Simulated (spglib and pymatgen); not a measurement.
This cell was written in a non-standard basis with a shifted origin.

```xyz
12
Lattice="5.3267 -4.6648 -5.5247 10.7310 0.0000 0.0000 -5.3267 0.0000 5.5247" Properties=species:S:1:pos:R:3 pbc="T T T"
Al    -0.5876    -0.9266     2.2012
Al    10.1046    -3.2590    -3.3235
Al     7.1695    -3.2590     1.0926
Al     1.8040    -0.9266     1.0926
La     4.8316    -0.9266     0.0179
La     7.1159    -0.9266     3.2759
La     7.0771    -3.2590    -2.2488
La    10.1971    -3.2590     0.0179
Zn     3.8472    -0.9266     3.1614
Zn     8.1003    -0.9266     0.1324
Zn     2.7348    -3.2590     0.1324
Zn     3.8084    -3.2590    -2.3632
```

### Question
Reduce this cell to its standard setting and name the space group.

### Answer
Monoclinic, point group 2/m, Pearson symbol mS12; the primitive cell holds 6 atoms. Sites, in one of the equivalent choices of origin:

Space group C2/m (No. 12); a = 10.7310 Å, b = 4.6648 Å, c = 7.6744 Å, α = γ = 90.00°, β = 133.95°

```
atom  site  symmetry       x       y       z
----  ----  --------  ------  ------  ------
La      4i         m  0.2472  0.5000  0.2051
Al      4i         m  0.0616  0.5000  0.3997
Zn      4i         m  0.0621  0.0000  0.2259
```

Structure: Materials Project mp-1222935, relaxed with DFT. Analysis: spglib and pymatgen, 0.01 Å.
